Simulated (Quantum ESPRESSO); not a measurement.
Output of a Quantum ESPRESSO run (abridged):

```
     file K.pbe-spn-kjpaw_psl.1.0.0.UPF: wavefunction(s)  3S renormalized
     G-vector sticks info
     --------------------
     sticks:   dense  smooth     PW     G-vecs:    dense   smooth      PW
     Sum        1945     955    283                56233    19795    3071

     bravais-lattice index     =            7
     lattice parameter (alat)  =       8.3797  a.u.
     unit-cell volume          =     416.0773 (a.u.)^3
     number of atoms/cell      =            2
     number of atomic types    =            2
     number of electrons       =        16.00
     number of Kohn-Sham states=           12
     kinetic-energy cutoff     =      50.0000  Ry
     charge density cutoff     =     400.0000  Ry
     scf convergence threshold =      1.0E-10
     mixing beta               =       0.7000
     number of iterations used =            8  plain     mixing
     Exchange-correlation=  SLA  PW   PBX  PBC
                           (   1   4   3   4   0   0   0)

     crystal axes: (cart. coord. in units of alat)
               a(1) = (   0.500000  -0.500000   0.707107 )
               a(2) = (   0.500000   0.500000   0.707107 )
               a(3) = (  -0.500000  -0.500000   0.707107 )

     reciprocal axes: (cart. coord. in units 2 pi/alat)
               b(1) = (  1.000000 -1.000000  0.000000 )
               b(2) = (  0.000000  1.000000  0.707107 )
               b(3) = ( -1.000000  0.000000  0.707107 )

     ./K.pbe-spn-kjpaw_psl.1.0.0.UPF
     Pseudo is Projector augmented-wave + core cor, Zval =  9.0
     Shape of augmentation charge: PSQ
     Using radial grid of 1165 points,  6 beta functions with:
     Q(r) pseudized with 0 coefficients

     ./cl_pbe_v1.4.uspp.F.UPF
     Pseudo is Ultrasoft + core correction, Zval =  7.0
     Using radial grid of  909 points,  6 beta functions with:
     Q(r) pseudized with  8 coefficients,  rinner =    1.300   1.300   1.300
                                                       1.300   1.300

     atomic species   valence    mass     pseudopotential
     K                 9.00    39.09830     K ( 1.00)
     Cl                7.00    35.45000     Cl( 1.00)

      4 Sym. Ops. (no inversion) found

   Cartesian axes

     site n.     atom                  positions (alat units)
         1        K      tau(   1) = (   0.0079730  -0.0079730   0.0000000  )
         2        Cl     tau(   2) = (   0.0000000  -1.0000000   0.7071068  )

     number of k points=     8  Fermi-Dirac smearing, width (Ry)=  0.0015
                       cart. coord. in units 2pi/alat
        k(    1) = (   0.0000000   0.0000000   0.0000000), wk =   0.0740741
        k(    2) = (  -0.3333333   0.0000000   0.2357023), wk =   0.5925926
        k(    3) = (  -0.3333333   0.3333333   0.4714045), wk =   0.2962963
   [... 5 lines left out ...]

     Dense  grid:    56233 G-vectors     FFT dimensions: (  54,  54,  54)

     Smooth grid:    19795 G-vectors     FFT dimensions: (  40,  40,  40)

     Initial potential from superposition of free atoms

     starting charge      15.9812, renormalised to      16.0000

     negative rho (up, down):  1.503E-02 0.000E+00

     Self-consistent Calculation

     iteration #  1     ecut=    50.00 Ry     beta= 0.70
     Davidson diagonalization with overlap
     ethr =  1.00E-02,  avg # of iterations =  7.9

     Threshold (ethr) on eigenvalues was too large:
     Diagonalizing with lowered threshold

     Davidson diagonalization with overlap
     ethr =  4.75E-04,  avg # of iterations =  3.4

     negative rho (up, down):  1.547E-02 0.000E+00

     total energy              =    -146.56536286 Ry
     estimated scf accuracy    <       0.07222132 Ry

     iteration #  2     ecut=    50.00 Ry     beta= 0.70
     Davidson diagonalization with overlap
     ethr =  4.51E-04,  avg # of iterations =  2.8

     negative rho (up, down):  1.476E-02 0.000E+00

     total energy              =    -146.58638272 Ry
     estimated scf accuracy    <       0.02058177 Ry

     iteration #  3     ecut=    50.00 Ry     beta= 0.70
     Davidson diagonalization with overlap
     ethr =  1.29E-04,  avg # of iterations =  3.6

     negative rho (up, down):  1.450E-02 0.000E+00

     total energy              =    -146.59056548 Ry
     estimated scf accuracy    <       0.00034045 Ry

   [... 4 blocks of this kind left out ...]

     iteration #  8     ecut=    50.00 Ry     beta= 0.70
     Davidson diagonalization with overlap
     ethr =  3.87E-10,  avg # of iterations =  2.2

     negative rho (up, down):  1.457E-02 0.000E+00

     total energy              =    -146.59064025 Ry
     estimated scf accuracy    <          3.2E-10 Ry

     iteration #  9     ecut=    50.00 Ry     beta= 0.70
     Davidson diagonalization with overlap
     ethr =  1.97E-12,  avg # of iterations =  4.6

     negative rho (up, down):  1.457E-02 0.000E+00

     End of self-consistent calculation

          k = 0.0000 0.0000 0.0000 (  2445 PWs)   bands (ev):

   -26.1913 -11.1491  -9.6529  -9.6529  -9.6527   0.9798   0.9798   0.9799
     6.2042   9.3518   9.3527   9.3528

          k =-0.3333 0.0000 0.2357 (  2473 PWs)   bands (ev):

   -26.1830 -11.2964  -9.6607  -9.6602  -9.4631   0.1364   0.7260   0.7264
     8.0699   9.2657  10.6267  10.6269

   [... 6 blocks of this kind left out ...]

     the Fermi energy is     2.2801 ev

!    total energy              =    -146.59064025 Ry
     estimated scf accuracy    <          1.9E-11 Ry
     smearing contrib. (-TS)   =       0.00000000 Ry
     internal energy E=F+TS    =    -146.59064025 Ry

     The total energy is F=E-TS. E is the sum of the following terms:
     one-electron contribution =     -28.28434616 Ry
     hartree contribution      =      19.79503438 Ry
     xc contribution           =     -20.80662518 Ry
     ewald contribution        =     -61.87568088 Ry
     one-center paw contrib.   =     -55.41902241 Ry

     convergence has been achieved in   9 iterations

     negative rho (up, down):  1.457E-02 0.000E+00

     Forces acting on atoms (cartesian axes, Ry/au):

     atom    1 type  1   force =    -0.00191681    0.00191681    0.00000000
     atom    2 type  2   force =     0.00191681   -0.00191681    0.00000000

     Total force =     0.003834     Total SCF correction =     0.000003

     negative rho (up, down):  1.457E-02 0.000E+00
          total   stress  (Ry/bohr**3)                   (kbar)     P=        8.94
   0.00006156  -0.00000233   0.00000000            9.06       -0.34        0.00
  -0.00000233   0.00006156  -0.00000000           -0.34        9.06       -0.00
   0.00000000  -0.00000000   0.00005923            0.00       -0.00        8.71

   JOB DONE.
```

Task: Write an input that gives this output.

Result: Other spellings and defaults could give the same log, and not every line can be read from it. The input that was run (DFT, PBE, plane waves, SSSP 1.1.2 efficiency (PBE) pseudopotentials):

```fortran
&CONTROL
    calculation = 'scf',
    prefix = 'kcl',
    outdir = './tmp',
    pseudo_dir = './',
    tprnfor = .true.,
    tstress = .true.,
/
&SYSTEM
    ibrav = 7,
    celldm(1) = 8.3797231954,
    celldm(3) = 1.414213562373,
    nat = 2,
    ntyp = 2,
    ecutwfc = 50,
    ecutrho = 400,
    occupations = 'smearing',
    smearing = 'fd',
    degauss = 0.00147,
/
&ELECTRONS
    conv_thr = 1.0d-10,
/
ATOMIC_SPECIES
K     39.0983  K.pbe-spn-kjpaw_psl.1.0.0.UPF
Cl    35.4500  cl_pbe_v1.4.uspp.F.UPF
ATOMIC_POSITIONS {angstrom}
K     0.0353551407   -0.0353551407    0.0000000000
Cl    0.0000000000   -4.4343585487    3.1355650000
K_POINTS {automatic}
3 3 3  0 0 0
```

The starting cell has typed, rounded lattice constants, without a prior relaxation at this level. Its lattice was rescaled by up to half a per cent. One atom was moved a little off its site on purpose.
